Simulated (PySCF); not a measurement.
Gas-phase reaction: 2 Si + O2 + 2 H3SiOH = 4 H2SiO

Computed with PySCF and rigid-rotor harmonic-oscillator thermochemistry at 1 bar. † marks an energy on the PBE0/def2-TZVP geometry and frequencies; other levels use their own. MP2 freezes the core. Open shells (unrestricted): Si (multiplicity 3), O2 (multiplicity 3); the rest are closed-shell singlets. Spin-orbit splitting is ignored; it lowers the true energy and changes the entropy of Si. H3SiOH, H2SiO: computed as isolated molecules; such fragments, hydroxides, amides, oligomers or adducts are transient or little studied in the gas. MP2 isn't extrapolated to the basis-set limit.

PBE/def2-TZVP† gives ΔH°(298 K) = -721 kJ.

Q: What do LDA/def2-TZVP†, MP2/def2-SVP†, PBE/def2-SVP give?

A: LDA/def2-TZVP†: -797 kJ; MP2/def2-SVP†: -641 kJ; PBE/def2-SVP: -646 kJ. For scale, ΔH°(298 K) is -721 kJ at this level, -722 kJ at ωB97M-V/def2-TZVP†, and runs from -1768 to -323 kJ over the 20 levels computed.
